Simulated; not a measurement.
# CsGeI$_{3}$: a form to analyse

Space group Pm-3m (No. 221); a = 5.9861 Å, b = 5.9861 Å, c = 5.9861 Å, α = 90.00°, β = 90.00°, γ = 90.00°

| atom | site | symmetry | x | y | z |
|---|---|---|---|---|---|
| Cs | 1a | m-3m | 0.0000 | 0.0000 | 0.0000 |
| Ge | 1b | m-3m | 0.5000 | 0.5000 | 0.5000 |
| I | 3c | 4/mm.m | 0.0000 | 0.5000 | 0.5000 |

**Question.** With the formal charges Cs +1, Ge +2, I -1, give the electrostatic site potentials and the Ewald energy per formula unit.

**Answer.** Ewald energy -29.77 eV per CsGeI3 (-2873 kJ/mol). Potentials: Cs (1a) -6.48 V, Ge (1b) -14.89 V, I (3c) 7.76 V (zero of potential: the cell average). This is the point-charge term alone, without repulsion, polarisation or covalency.

Cell and atoms are relaxed ones (PBE, not spin-polarised, no dispersion term). The cell is a decorated prototype, which may or may not be a known phase. By spglib and pymatgen, symprec 0.01 Å.
